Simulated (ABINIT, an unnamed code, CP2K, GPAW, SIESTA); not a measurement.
# AgBr (Fm-3m, 2 atoms in the cell) computed with different codes at matched settings

Band-structure calculation.

```yaml
crystal:
  lattice:
    - [0.00000, 2.88500, 2.88500]
    - [2.88500, 0.00000, 2.88500]
    - [2.88500, 2.88500, 0.00000]
  atoms:
    - { symbol: Ag, position: [0.00000, 0.00000, 0.00000] }
    - { symbol: Br, position: [0.50000, 0.50000, 0.50000] }
```

Shared settings, as the unnamed code writes them: kpoints.mp_grid.grid = 10 10 10; scf.occupations.method = fermi_dirac; scf.occupations.width = 0.05 eV. Potentials and cutoffs stand in the table.

```
code                                                                                                                      model  gap along the path (eV)  smallest direct gap (eV)       cutoff
------  -----------------------------------------------------------------------------------------------------------------------  -----------------------  ------------------------  -----------
GPAW                                                                               PBE, GPAW PAW datasets PBE (gpaw-data 1.0.1)                     0.66                      2.56       600 eV
SIESTA  GGA PBE, numerical atomic orbitals DZP, PseudoDojo PBE standard norm-conserving potentials (rewritten from UPF to PSML)                     1.04                      2.93  grid 300 Ry
CP2K                                                    PBE, GPW, DZVP-MOLOPT-SR-GTH basis, GTH-PBE potentials (GTH_POTENTIALS)                     0.68                      2.57  grid 500 Ry
ABINIT                                                 PBE, norm-conserving pseudopotentials (PseudoDojo nc-sr-05 PBE standard)                     0.68                      2.55      1116 eV
unnamed                                                                                                  PBE, default PAW files                     0.68                      2.56      default
```

The spread over the programs that give each value: gap along the path within 0.38 eV; smallest direct gap within 0.38 eV.

SIESTA and CP2K use small atom-centred bases, whose incompleteness enters pressures, forces and empty levels differently from a plane-wave cutoff.

In the gap along the path, SIESTA stands apart from the plane-wave programs.

The starting cell has typed, rounded lattice constants, without a prior relaxation at this level.

Left out of this page: Quantum ESPRESSO, Elk and FLEUR (not drawn, or without a comparable value).

Keys are those of the unnamed code.
